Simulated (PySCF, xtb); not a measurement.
Be(GeH3)2 (BeGe2H6), SMILES [Be]([GeH3])[GeH3].

GFN2-xTB (xtb) at its own geometry gives an orbital gap of 3.24 eV and a dipole moment of 0.08 D.

Geometry: PBE-D3(BJ)/def2-SVP. The structure was generated by enumeration; whether it is a known compound was not checked.

Question: What does PBE/def2-TZVPD (PySCF) give? (Estimate from the structure and the level; the computed values follow.)

Answer: gap 3.87 eV (levels -6.48 and -2.61 eV), dipole 0.00 D.
